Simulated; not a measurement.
```cif
data_Al4P4
_chemical_formula_sum 'P4 Al4'
_space_group_name_H-M_alt 'Fm-3m'
_space_group_IT_number 225
_space_group_name_Hall '-F 4 2 3'
_cell_length_a 5.06875
_cell_length_b 5.06875
_cell_length_c 5.06875
_cell_angle_alpha 90.000
_cell_angle_beta 90.000
_cell_angle_gamma 90.000
loop_
_atom_site_label
_atom_site_type_symbol
_atom_site_symmetry_multiplicity
_atom_site_Wyckoff_symbol
_atom_site_fract_x
_atom_site_fract_y
_atom_site_fract_z
_atom_site_occupancy
P1 P 4 a 0.00000 0.00000 0.00000 1
Al1 Al 4 b 0.50000 0.50000 0.50000 1
```

### Question
How many optical modes are there at Γ, of which symmetry, and which show in IR and Raman spectra?

### Answer
Point group m-3m, 2 atoms in the primitive cell, 6 modes. Γ = 2T1u. Acoustic: T1u. IR active: T1u. Raman active: none. Silent: none. (Labels as in phonopy's character tables, standard setting.)

Relaxed structure: PBE, not spin-polarised, no dispersion term. This is a model phase: the elements were set into a structure type, and it need not exist. By spglib and pymatgen, symprec 0.01 Å.
